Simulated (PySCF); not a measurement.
Gas-phase reaction: 2 GeH3F + GeH2 ⇌ Ge3H8 + 2 F

Energies from PySCF, thermal terms from the rigid-rotor harmonic-oscillator model, ideal gas at 1 bar. † marks an energy on the PBE0/def2-TZVP geometry and frequencies; other levels use their own. MP2 freezes the core. Open shells (unrestricted): F (multiplicity 2); the rest are closed-shell singlets. Spin-orbit splitting is ignored; it lowers the true energy and changes the entropy of F. Ge: all electrons, no relativistic terms. GeH2: computed as isolated molecules; such fragments, hydroxides, amides, oligomers or adducts are transient or little studied in the gas. MP2 isn't extrapolated to the basis-set limit.

```
level            ΔH°(298 K), kJ
---------------  --------------
MP2/def2-SVP†               [?]
PBE/def2-SVP                [?]
PBE0/def2-QZVP†             546
PBE0/def2-TZVP              539
LDA/def2-TZVP†              668
```

Problem. Fill in the missing entries.

Solution. 
- MP2/def2-SVP†, ΔH°(298 K), kJ: 558
- PBE/def2-SVP, ΔH°(298 K), kJ: 592
